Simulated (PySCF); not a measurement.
Gas-phase reaction: GaH3 + N2 = GaNH2 + NH

Energies from PySCF, thermal terms from the rigid-rotor harmonic-oscillator model, ideal gas at 1 bar. † marks an energy on the PBE0/def2-TZVP geometry and frequencies; other levels use their own. 6-31G* has spherical d functions here. Open shells (unrestricted): NH (multiplicity 3); the rest are closed-shell singlets. Ga: all electrons, no relativistic terms. GaH3, GaNH2: computed as isolated molecules; such fragments, hydroxides, amides, oligomers or adducts are transient or little studied in the gas.

HF/6-31G* gives ΔH°(298 K) = 218 kJ.

Question: What do PBE0/def2-TZVP, PBE/def2-TZVP†, BLYP/def2-TZVP† give?

Answer: PBE0/def2-TZVP: 287 kJ; PBE/def2-TZVP†: 303 kJ; BLYP/def2-TZVP†: 300 kJ. For scale, ΔH°(298 K) is 218 kJ at this level, 313 kJ at ωB97M-V/def2-TZVP†, and runs from 202 to 361 kJ over the 20 levels computed († marks an energy on the PBE0/def2-TZVP geometry).
